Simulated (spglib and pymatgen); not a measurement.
Consider the following.

```
CELL_PARAMETERS angstrom
      7.69526     0.00000     0.00000
      0.00000     4.34236     0.00000
     -3.78507     0.00000     6.88952
ATOMIC_POSITIONS crystal
  Nd 0.32730 0.00000 0.66690
  Nd 0.66480 0.50000 0.33750
  Br 0.69660 0.00000 0.08380
  Br 0.09180 0.50000 0.38090
  Br 0.62250 0.50000 0.70640
  Br 0.28130 0.50000 0.91520
  Cl 0.90750 0.00000 0.58950
  Cl 0.40830 0.00000 0.31990
```

Find the space group, the conventional cell and the occupied Wyckoff positions.

Monoclinic, point group m, Pearson symbol mP8; the primitive cell holds 8 atoms. Sites, in one of the equivalent choices of origin:

Space group Pm (No. 6); a = 7.695 Å, b = 4.342 Å, c = 7.861 Å, α = γ = 90.00°, β = 118.78°

```json
[
 {"atom": "Nd", "site": "1a", "symmetry": "m", "x": "0.3273", "y": "0.0000", "z": "0.6669"},
 {"atom": "Nd", "site": "1b", "symmetry": "m", "x": "0.6648", "y": "0.5000", "z": "0.3375"},
 {"atom": "Br", "site": "1a", "symmetry": "m", "x": "0.6966", "y": "0.0000", "z": "0.0838"},
 {"atom": "Br", "site": "1b", "symmetry": "m", "x": "0.0918", "y": "0.5000", "z": "0.3809"},
 {"atom": "Br", "site": "1b", "symmetry": "m", "x": "0.6225", "y": "0.5000", "z": "0.7064"},
 {"atom": "Br", "site": "1b", "symmetry": "m", "x": "0.2813", "y": "0.5000", "z": "0.9152"},
 {"atom": "Cl", "site": "1a", "symmetry": "m", "x": "0.9075", "y": "0.0000", "z": "0.5895"},
 {"atom": "Cl", "site": "1a", "symmetry": "m", "x": "0.4083", "y": "0.0000", "z": "0.3199"}
]
```

Coordinates from mp-1220195 of the Materials Project (computed, not measured). Analysis: spglib and pymatgen, 0.01 Å.
